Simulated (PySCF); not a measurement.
Gas-phase reaction: InI3 + 2 Cl → InI + 2 ICl

Computed with PySCF (xtb for GFN2) and rigid-rotor harmonic-oscillator thermochemistry at 1 bar. † marks an energy on the PBE0/def2-TZVP geometry and frequencies; other levels use their own. CCSD(T) freezes the core. Open shells (unrestricted): Cl (multiplicity 2, electronic degeneracy 6); the rest are closed-shell singlets. GFN2 has no spin-polarisation term. Spin-orbit splitting is ignored; it lowers the true energy and changes the entropy of Cl. B3LYP is the form with VWN-RPA correlation. I, In: scalar-relativistic def2 core potential, no spin-orbit coupling. CCSD(T) isn't extrapolated to the basis-set limit; its ΔH°(298 K) is 31.1 kJ in def2-SVP and -36.0 kJ in def2-TZVPP. The harmonic model lacks anharmonicity and excited electronic states, which grow with temperature; levels with a mode under 35 cm⁻¹ are left out. Soft modes under 120 cm⁻¹ make the harmonic entropy rough for InI3.

ΔH° and ΔS° at 298 K: B3LYP/def2-TZVP† -96 kJ, 26 J/K; CCSD(T)/def2-SVP† 31 kJ, 26 J/K; GFN2-xTB -170 kJ, 26 J/K; HF/def2-TZVP† 106 kJ, 26 J/K.

With the heat capacities included, give log10 K (1 bar) at 1000, 1400, 1600, 1800, 2000 K from B3LYP/def2-TZVP†, CCSD(T)/def2-SVP†, GFN2-xTB, HF/def2-TZVP†.


| T (K) | B3LYP/def2-TZVP† | CCSD(T)/def2-SVP† | GFN2-xTB | HF/def2-TZVP† |
|---|---|---|---|---|
| 1000 | 6.0 | -0.6 | 9.9 | -4.5 |
| 1400 | 4.4 | -0.3 | 7.2 | -3.1 |
| 1600 | 3.9 | -0.3 | 6.3 | -2.7 |
| 1800 | 3.5 | -0.2 | 5.6 | -2.4 |
| 2000 | 3.1 | -0.2 | 5.1 | -2.1 |
